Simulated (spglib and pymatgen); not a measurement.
# Y10Cd3Ru in P6₃/mmc

Space group P6₃/mmc (No. 194); a = 9.639 Å, b = 9.639 Å, c = 9.871 Å, α = 90.00°, β = 90.00°, γ = 120.00°

| atom | site | symmetry | x | y | z |
|---|---|---|---|---|---|
| Y | 2a | -3m. | 0.0000 | 0.0000 | 0.0000 |
| Y | 12k | .m. | 0.2098 | 0.4196 | 0.0602 |
| Y | 6h | mm2 | 0.5413 | 0.0826 | 0.2500 |
| Cd | 6h | mm2 | 0.2291 | 0.1146 | 0.2500 |
| Ru | 2c | -6m2 | 0.3333 | 0.6667 | 0.2500 |

In the conventional cell, repeated periodically, the Ru atom at (0.3333, 0.6667, 0.2500) of the first cell is replaced by Sc; no atom relaxes.

What space group results, and how do the sites split?

Hexagonal, point group -6m2 (order 12, from 24), Pearson symbol hP28. Sites in one of the equivalent settings:

Space group P-6m2 (No. 187); a = 9.639 Å, b = 9.639 Å, c = 9.871 Å, α = 90.00°, β = 90.00°, γ = 120.00°

```tsv
atom	site	symmetry	x	y	z
Y	2g	3m.	0.0000	0.0000	0.2500
Y	6n	.m.	0.4196	0.2098	0.3102
Y	6n	.m.	0.2098	0.4196	0.1898
Y	3k	mm2	0.0826	0.5413	0.5000
Y	3j	mm2	0.5413	0.0826	0.0000
Cd	3k	mm2	0.1146	0.2291	0.5000
Cd	3j	mm2	0.2291	0.1146	0.0000
Ru	1f	-6m2	0.6667	0.3333	0.5000
Sc	1c	-6m2	0.3333	0.6667	0.0000
```

Structure: Materials Project mp-1192484, relaxed with DFT. Analysis: spglib and pymatgen, 0.01 Å.
